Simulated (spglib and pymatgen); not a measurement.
# ErI3: one structure

```yaml
crystal:
  lattice:
    - [11.03402, 0.00000, 0.00000]
    - [-5.51701, 9.55574, 0.00000]
    - [0.00000, 0.00000, 3.95654]
  atoms:
    - { symbol: Er, position: [0.33333, 0.66667, 0.75000] }
    - { symbol: Er, position: [0.66667, 0.33333, 0.25000] }
    - { symbol: I, position: [0.21346, 0.42693, 0.25000] }
    - { symbol: I, position: [0.78654, 0.57307, 0.75000] }
    - { symbol: I, position: [0.78654, 0.21346, 0.75000] }
    - { symbol: I, position: [0.21346, 0.78654, 0.25000] }
    - { symbol: I, position: [0.57307, 0.78654, 0.25000] }
    - { symbol: I, position: [0.42693, 0.21346, 0.75000] }
```

Problem. Convert this structure to an XYZ file.

Solution. 
```xyz
8
Lattice="11.0340 0.0000 0.0000 -5.5170 9.5557 0.0000 0.0000 0.0000 3.9565" Properties=species:S:1:pos:R:3 pbc="T T T"
Er     0.0000     6.3705     2.9674
Er     5.5170     3.1852     0.9891
I      0.0000     4.0796     0.9891
I      5.5170     5.4761     2.9674
I      7.5010     2.0398     2.9674
I     -1.9840     7.5159     0.9891
I      1.9840     7.5159     0.9891
I      3.5331     2.0398     2.9674
```

The structure is the DFT-relaxed one (GGA, GGA+U or r2SCAN) of Materials Project entry mp-866003. Worked out with spglib and pymatgen to 0.01 Å.
